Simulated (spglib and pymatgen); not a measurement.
Space group P4₂/mnm (No. 136); a = 4.606 Å, b = 4.606 Å, c = 9.078 Å, α = 90.00°, β = 90.00°, γ = 90.00°

| atom | site | symmetry | x | y | z |
|---|---|---|---|---|---|
| Mn | 4e | 2.mm | 0.0000 | 0.0000 | 0.3344 |
| Te | 2a | m.mm | 0.0000 | 0.0000 | 0.0000 |
| O | 4f | m.2m | 0.2989 | 0.2989 | 0.0000 |
| O | 8j | ..m | 0.3086 | 0.3086 | 0.3366 |

**Question.** Do the factor-group analysis of the Γ-point phonons.

**Answer.** Point group 4/mmm, 18 atoms in the primitive cell, 54 modes. Γ = 4A1g + 2A2g + 2B1g + 4B2g + 6Eg + A1u + 5A2u + 5B1u + B2u + 9Eu. Acoustic: A2u + Eu. IR active: 4A2u + 8Eu. Raman active: 4A1g + 2B1g + 4B2g + 6Eg. Silent: 2A2g + A1u + 5B1u + B2u. (Labels as in phonopy's character tables, standard setting.)

The structure is the DFT-relaxed one (GGA, GGA+U or r2SCAN) of Materials Project entry mp-1210598. Analysis: spglib and pymatgen, 0.01 Å.
